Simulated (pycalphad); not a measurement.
Source of the numbers: pycalphad with the COST 507 light-alloy database (1999); pressure 1 atm. The database dates from 1999; later assessments differ in places, in temperatures and in the compounds included. Amounts are mole fractions of atoms.

**Question.** Give the equilibrium state of Al-77Zn (at.%) at 600 K.

**Answer.** FCC_A1, fraction 0.617, with 64.1 Zn at.%; HCP_ZN, fraction 0.383, with 97.7 Zn at.%.

**Question.** Give the equilibrium state of Al-77Zn (at.%) at 700 K.

**Answer.** LIQUID, fraction 0.937, with 78.8 Zn at.%; FCC_A1, fraction 0.063, with 50.2 Zn at.%.

FCC_A1 is fcc; HCP_ZN is hcp (Zn).
